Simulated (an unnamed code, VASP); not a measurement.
# SnSe2: VASP beside the unnamed code, part 2 of 2

Aim: how closely do two programs agree when they are given the same cell, functional and k mesh? The cell is taken from a series of runs on this material, whose earlier steps may have relaxed, scaled, displaced or heated it; both programs get it as it stands.

VASP 6.6.1 and the unnamed code.

So far. Step 2 (VASP: single point, PBEsol): The run ends at a pressure of 2.55 GPa, with forces up to 0.046 eV/Å.

## 5. The unnamed code: single point, PBEsol, spin-orbit coupling

Level of this step: the unnamed code beside VASP: Kohn-Sham DFT, plane waves, PBEsol, spin-orbit coupling (unnamed code).

With cell and atoms fixed, the geometry can't cause a difference; cores, projectors, grids and the points listed under the comparison can.

The cell is taken from a series of runs on this material, whose earlier steps may have relaxed, scaled, displaced or heated it; both programs get it as it stands.

input.yaml reads:

```yaml
crystal:
  lattice:
    - [3.794110637, 0.0, 0.0]
    - [-1.8970553185, 3.2857961964, 0.0]
    - [0.0, 0.0, 5.7595302157]
  atoms:
    - { symbol: Sn, position: [0.0, 0.0, 0.5] }
    - { symbol: Se, position: [0.3333333333, 0.6666666667, 0.7747363462] }
    - { symbol: Se, position: [0.6666666667, 0.3333333333, 0.2252636538] }
kpoints:
  mp_grid: { grid: [12, 12, 4] }
  band_path:
    path:
      - [0.0, 0.0, 0.0]
      - [0.5, 0.0, 0.0]
      - [0.33333333, 0.33333333, 0.0]
      - [0.0, 0.0, 0.5]
      - [0.5, 0.0, 0.5]
      - [0.33333333, 0.33333333, 0.5]
      - [0.066666666, 0.066666666, 0.0]
      - [0.5, 0.0, 0.3]
    npoints: 1
hamiltonian:
  xc: pbesol
  pseudopotentials: { kind: paw_fr, paw: { folder: soft_1 }, xc_functional: pbe }
scf:
  occupations: { method: fermi_dirac, width: 0.02 }
  n_extra_bands: 10
magnetization:
  noncollinear: true
  spin_orbit: true
output:
  eigenvalues: true
  forces: true
  stress: true
```

Run with:

```sh
> dft run input.yaml --threads 2 --pin off --max-ram 92160MiB --backend cuda --events-out ev --progress --plain --runs-dir out --devices 1 --max-vram 13GiB
```

Numbers of over 12 decimals in the logs are rounded to 6 here.

The program printed:

```text
[...]
GPUs: using 1 of 1 available (devices: 1).
[...]
non-collinear run that drives no moment, with spin-orbit: no starting moment large enough to seed its density (crystal.atoms[].spin), no starting occupations that ask for one, no magnetisation constraint and no magnetic field, so the semilocal B_xc is pinned to zero
[...]
k-point 1: bands = [... 42 lower, 8.4514, 8.4514, 8.7459, 8.7459, 10.9361, 10.9361, 11.8938, 11.8938, ... 6 higher]
  k-point 2: bands = [... 42 lower, 8.6058, 8.6058, 8.8918, 8.8918, 11.6911, 11.6911, 11.7258, 11.7258, ... 6 higher]
  k-point 68: bands = [... 42 lower, 8.7221, 8.7221, 8.8248, 8.8248, 11.4949, 11.4949, 12.9823, 12.9823, ... 6 higher]
[key lines of the parts left out:]
SCF converged after 9 iterations
Magnetization: |M| = 0.0000 μB,  M = (+0.0000, +0.0000, +0.0000) μB
Free energy (F): -16801.682014 eV
Fermi energy:    9.390895 eV
P = ⅓ Tr σ = 2.4358 GPa (24.358 kbar)
```

Run time: 13 s. Hardware: 1 × NVIDIA H100 80GB HBM3 (shared by up to 6 runs) with 2 threads of AMD EPYC 7R13 (Zen 3), shared host; peak memory 0.99 GiB.

## 6. VASP: single point, PBEsol, spin-orbit coupling

The same cell, functional, mesh and smearing now go to VASP, with its own data sets.

INCAR reads:

```
SYSTEM = SnSe2
PREC = Accurate
ENCUT = 500
EDIFF = 1E-06
NELM = 200
ISMEAR = -1
SIGMA = 0.02
LREAL = .FALSE.
ALGO = Normal
GGA = PS
LNONCOLLINEAR = .TRUE.
MAGMOM = 0 0 0 0 0 0 0 0 0
NBANDS = 38
GGA_COMPAT = .FALSE.
LASPH = .TRUE.
LSORBIT = .TRUE.
LORBIT = 11
LWAVE = .FALSE.
LCHARG = .FALSE.
ISIF = 2
EFERMI = MIDGAP
KPAR = 2
```

POSCAR reads:

```
SnSe2
1.0
    3.7941106370      0.0000000000      0.0000000000
   -1.8970553185      3.2857961964      0.0000000000
    0.0000000000      0.0000000000      5.7595302157
Sn Se
1 2
Direct
    0.0000000000      0.0000000000      0.5000000000
    0.3333333333      0.6666666667      0.7747363462
    0.6666666667      0.3333333333      0.2252636538
```

KPOINTS reads:

```
Automatic mesh
0
Gamma
12 12 4
0 0 0
```

PAW data sets: Sn_d and Se (PBE family, release 64).

Run with:

```sh
> mpirun -np 2 vasp_ncl
```

The program printed:

```text
[banner, memory and clock lines left out]
running    2 mpi-ranks, on    1 nodes
[...]
[... a notice as in an earlier step ...]

 LDA part: xc-table for (Slater+PW92), standard interpolation
 POSCAR, INCAR and KPOINTS ok, starting setup
[...]
entering main loop
       N       E                     dE             d eps       ncg     rms          rms(c)
DAV:   1     0.253299071098E+03    0.25330E+03   -0.11461E+04  5506   0.160E+03
DAV:   2     0.262296276246E+02   -0.22707E+03   -0.21559E+03  5328   0.462E+02
DAV:   3    -0.112848716205E+02   -0.37514E+02   -0.36386E+02  6224   0.155E+02
DAV:   4    -0.132403358039E+02   -0.19555E+01   -0.19392E+01  6326   0.378E+01
[...]
DAV:  11    -0.130376348423E+02   -0.62888E-05   -0.71383E-05  6330   0.575E-02    0.153E-02
DAV:  12    -0.130376386928E+02   -0.38505E-05   -0.79424E-06  5246   0.206E-02    0.601E-03
DAV:  13    -0.130376390257E+02   -0.33284E-06   -0.83714E-07  4876   0.652E-03
   1 F= -.13037639E+02 E0= -.13037627E+02  d E =-.235459E-04  mag=     0.0000     0.0000    -0.0000
```

From OUTCAR (step 6):

```text
  Total        1.1328370      1.1328370      1.2294262     -0.0000000     -0.0000000      0.0000000
  in kB       25.2778608     25.2778608     27.4331300     -0.0000000     -0.0000000      0.0000000
  external PRESSURE =      25.9962838 kB  Pullay stress =       0.0000000 kB

 POSITION                                       TOTAL-FORCE (eV/Angst)
 -----------------------------------------------------------------------------------
      0.00000      0.00000      2.87977         0.000000      0.000000      0.000000
     -0.00000      2.19053      4.46212        -0.000000      0.000000      0.051370
      1.89706      1.09527      1.29741         0.000000     -0.000000     -0.051370
 -----------------------------------------------------------------------------------
    total drift:                               -0.000000     -0.000000      0.000000

  FREE ENERGIE OF THE ION-ELECTRON SYSTEM (eV)
  ---------------------------------------------------
  free  energy   TOTEN  =       -13.0376390257 eV

  energy  without entropy=      -13.0376154798  energy(sigma->0) =      -13.03762725

 magnetization (x)
# of ion       s       p       d       tot
------------------------------------------
    1        0.000   0.000   0.000   0.000
    2        0.000   0.000   0.000   0.000
    3        0.000   0.000   0.000   0.000
--------------------------------------------------
tot          0.000   0.000   0.000   0.000

 magnetization (y)
# of ion       s       p       d       tot
------------------------------------------
    1        0.000  -0.000   0.000   0.000
    2        0.000   0.000   0.000   0.000
    3        0.000   0.000   0.000   0.000
--------------------------------------------------
tot          0.000  -0.000   0.000   0.000

 magnetization (z)
# of ion       s       p       d       tot
------------------------------------------
    1        0.000   0.000   0.000   0.000
    2        0.000   0.000   0.000   0.000
    3        0.000   0.000   0.000   0.000
--------------------------------------------------
tot          0.000   0.000   0.000   0.000

[... 1 part as in an earlier step ...]

[... 2 further parts left out ...]
[key lines of the parts left out:]
E-fermi :   5.4154
```

The run ends at a pressure of 2.60 GPa, with forces up to 0.051 eV/Å.

## 7. Differences

What differs besides the data sets and the points named for the pairs above, as far as they apply: spin-orbit coupling enters by fully relativistic files in the unnamed code and inside the spheres in VASP; the data sets hold 46 valence electrons in the unnamed code (on its PAW fully relativistic soft_1 files) and 26 in VASP. Total energies have different zeros and are not compared.

The two programs side by side:

```csv
quantity,unnamed code,VASP,difference
pressure (GPa),2.44,2.60,-0.16
gap on the k mesh (eV),0.240,0.233,+0.007
```

Forces (eV/Å; atoms numbered as in POSCAR):

```csv
atom,"unnamed code x, y, z","VASP x, y, z"
Sn1,"0.000, 0.000, 0.000","0.000, 0.000, 0.000"
Se2,"0.000, 0.000, 0.027","0.000, 0.000, 0.051"
Se3,"0.000, 0.000, -0.027","0.000, 0.000, -0.051"
```

The forces differ by 11 meV/Å r.m.s., which is 47.4 % of the r.m.s. force of 0.024 eV/Å (both taken over all components). A gap on the mesh is an upper bound, since the band edges may lie between its points.

## 8. Outcome

```yaml
difference_in_gap_on_the_k_mesh_single_point_pbesol: 0.0059 eV
r_m_s_force_difference_single_point_pbesol: 9.9 meV/Å
difference_in_gap_on_the_k_mesh_single_point_pbesol_spin_orbit_coupling: 0.0070 eV
r_m_s_force_difference_single_point_pbesol_spin_orbit_coupling: 11 meV/Å
```

In words: The r.m.s. force difference is 11 meV/Å (single point, PBEsol, spin-orbit coupling), at about the 12 meV/Å picked in this series as the mark of a large difference. The data sets hold unlike numbers of valence electrons (46 in the unnamed code and 26 in VASP), so part of the differences may come from the potentials. Such differences can come from data sets, numerical settings and the points named under the comparisons, not from the functional's error against experiment.

[Lines on the potential files, build, host, timing and source positions are cut from VASP's logs without a mark.]

[Logs are printed without paths, hosts, clocks, repeated set-up lines and the standing remarks that a program may print on its own settings, such as how far it seeks lower states.]

[Hosts, paths, dates, database ids (printed as entryN), source tags and the programs' standing remarks are cut or masked in the printed files.]

[VASP runs that did not converge can be left out without a line of their own.]
